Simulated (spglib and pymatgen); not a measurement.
## EuAl$_{3}$Ag$_{2}$: a form to analyse

A powder of EuAl₃Ag₂ is hexagonal.

Simulated powder pattern, Cu Kα, λ = 1.54184 Å (kinematic, ideal powder, no thermal factors, no anomalous dispersion; the 18 strongest lines at most, above 1 %, up to 2θ = 90°):

```json
[
 {"2θ (°)": "20.20", "I/Imax (%)": "45"},
 {"2θ (°)": "27.47", "I/Imax (%)": "6.5"},
 {"2θ (°)": "32.19", "I/Imax (%)": "60"},
 {"2θ (°)": "37.34", "I/Imax (%)": "4.8"},
 {"2θ (°)": "38.30", "I/Imax (%)": "100"},
 {"2θ (°)": "41.07", "I/Imax (%)": "18"},
 {"2θ (°)": "53.12", "I/Imax (%)": "28"},
 {"2θ (°)": "54.56", "I/Imax (%)": "2.1"},
 {"2θ (°)": "56.70", "I/Imax (%)": "2.9"},
 {"2θ (°)": "57.39", "I/Imax (%)": "11"},
 {"2θ (°)": "61.49", "I/Imax (%)": "24"},
 {"2θ (°)": "63.49", "I/Imax (%)": "1.9"},
 {"2θ (°)": "67.35", "I/Imax (%)": "12"},
 {"2θ (°)": "71.12", "I/Imax (%)": "8.2"},
 {"2θ (°)": "72.98", "I/Imax (%)": "11"},
 {"2θ (°)": "72.99", "I/Imax (%)": "14"},
 {"2θ (°)": "82.01", "I/Imax (%)": "13"},
 {"2θ (°)": "89.10", "I/Imax (%)": "1.9"}
]
```

Q: Index the lines and give the lattice centring and cell parameters.

A: Centring P, a = 5.5616 Å, b = 5.5616 Å, c = 4.3955 Å, α = 90.00°, β = 90.00°, γ = 120.00°. Lines: 20.20° (0001), 27.47° (1 0 -1 1), 32.19° (1 1 -2 0), 37.34° (2 0 -2 0), 38.30° (1 1 -2 1), 41.07° (0002), 53.12° (1 1 -2 2), 54.56° (2 1 -3 1), 56.70° (2 0 -2 2), 57.39° (3 0 -3 0), 61.49° (3 0 -3 1), 63.49° (0003), 67.35° (2 2 -4 0), 71.12° (2 2 -4 1), 72.98° (3 0 -3 2), 72.99° (1 1 -2 3), 82.01° (2 2 -4 2), 89.10° (0004). The structure behind the pattern has space group P6/mmm (No. 191); the lines alone need not fix it.

Coordinates from mp-1225214 of the Materials Project (computed, not measured). By spglib and pymatgen, symprec 0.01 Å.
